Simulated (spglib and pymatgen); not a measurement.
Mn$_{2}$InAgTe$_{4}$ structure problem

```
CELL_PARAMETERS angstrom
     -3.23269     3.23269     6.39088
      3.23269    -3.23269     6.39088
      3.23269     3.23269    -6.39088
ATOMIC_POSITIONS crystal
  Mn 0.75000 0.25000 0.50000
  Mn 0.25000 0.75000 0.50000
  In 0.50000 0.50000 0.00000
  Ag 0.00000 0.00000 0.00000
  Te 0.11700 0.11700 0.49566
  Te 0.88300 0.37866 0.00000
  Te 0.62134 0.62134 0.50434
  Te 0.37866 0.88300 0.00000
```

Q: Compute the reciprocal basis b1, b2, b3 (a_i·b_j = 2π δ_ij).

A: rows in 1/Å:
```
0.0000  0.9718  0.4916
0.9718  0.0000  0.4916
0.9718  0.9718  0.0000
```

Zone volume 0.9285 Å⁻³.

Q: How many irreducible k-points remain of a Γ-centred 5×5×5 mesh, with time reversal?

A: 18 of 125.

Structure: Materials Project mp-1221883, relaxed with DFT. Worked out with spglib and pymatgen to 0.01 Å.
